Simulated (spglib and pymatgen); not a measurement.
```cif
data_Ca2Ge4Ru4
_chemical_formula_sum 'Ca2 Ge4 Ru4'
_space_group_name_H-M_alt 'I4/mmm'
_space_group_IT_number 139
_space_group_name_Hall '-I 4 2'
_cell_length_a 4.26115
_cell_length_b 4.26115
_cell_length_c 9.96878
_cell_angle_alpha 90.000
_cell_angle_beta 90.000
_cell_angle_gamma 90.000
loop_
_atom_site_label
_atom_site_type_symbol
_atom_site_symmetry_multiplicity
_atom_site_Wyckoff_symbol
_atom_site_fract_x
_atom_site_fract_y
_atom_site_fract_z
_atom_site_occupancy
Ca1 Ca 2 a 0.00000 0.00000 0.00000 1
Ge1 Ge 4 e 0.00000 0.00000 0.36627 1
Ru1 Ru 4 d 0.00000 0.50000 0.25000 1
```

Q: Decompose the zone-centre vibrations into irreducible representations and say which are IR or Raman active.

A: Point group 4/mmm, 5 atoms in the primitive cell, 15 modes. Γ = A1g + B1g + 2Eg + 3A2u + 3Eu. Acoustic: A2u + Eu. IR active: 2A2u + 2Eu. Raman active: A1g + B1g + 2Eg. Silent: none. (Labels as in phonopy's character tables, standard setting.)

Q: Can this crystal be polar, piezoelectric or chiral, and how many independent tensor components has it?

A: 
- Point group: 4/mmm
- Centre of inversion: yes
- Chiral (Sohncke) group: no
- Spontaneous polarisation: forbidden
- Dielectric tensor: 2 independent; non-zero ε11, ε22, ε33
- Piezoelectric tensor: all zero
- Elastic tensor: 6 independent; non-zero C11, C12, C13, C22, C23, C33, C44, C55, C66

(Cartesian frame: a along x, b in the xy plane; Voigt indices.)

Structure: Materials Project mp-19791, relaxed with DFT. Worked out with spglib and pymatgen to 0.01 Å.
